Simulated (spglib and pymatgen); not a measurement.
**ZrBr$_{2}$ structure problem**

A powder of ZrBr$_{2}$ is trigonal.

Simulated powder pattern, Mo Kα, λ = 0.71073 Å (kinematic, ideal powder, no thermal factors, no anomalous dispersion; the 18 strongest lines at most, above 1 %, up to 2θ = 45°):

```
2θ (°)  I/Imax (%)
------  ----------
5.50            25
5.96            10
9.25           7.9
13.16           21
14.21          9.0
15.13          100
15.82          7.4
17.34          6.3
18.79          6.4
21.29           35
21.62           34
25.25          9.8
26.49           16
30.53           12
33.59          6.8
34.02           13
34.45           12
37.72          7.3
```

Task: Index the lines and give the lattice centring and cell parameters.

Result: Centring R, a = b = 13.663 Å, c = 9.499 Å, α = β = 90.00°, γ = 120.00°. Lines: 5.50° (1 0 -1 1), 5.96° (1 1 -2 0), 9.25° (0 1 -1 2), 13.16° (4 -3 -1 1)+(1 3 -4 1), 14.21° (2 -1 -1 3)+(1 1 -2 3), 15.13° (3 1 -4 2), 15.82° (4 1 -5 0)+(1 4 -5 0), 17.34° (5 -3 -2 2)+(2 3 -5 2), 18.79° (6 -4 -2 1)+(2 4 -6 1), 21.29° (4 -3 -1 4)+(1 3 -4 4), 21.62° (2 5 -7 0)+(5 2 -7 0), 25.25° (2 5 -7 3)+(7 -2 -5 3), 26.49° (8 -6 -2 2)+(2 6 -8 2), 30.53° (6 2 -8 4)+(8 -2 -6 4), 33.59° (1 9 -10 1)+(11 -5 -6 1), 34.02° (7 -2 -5 6)+(2 5 -7 6), 34.45° (10 -1 -9 2)+(5 6 -11 2), 37.72° (11 -5 -6 4)+(1 9 -10 4). The structure behind the pattern has space group R-3, hexagonal axes (No. 148); the lines alone need not fix it.

The structure is the DFT-relaxed one (GGA, GGA+U or r2SCAN) of Materials Project entry mp-28495. By spglib and pymatgen, symprec 0.01 Å.
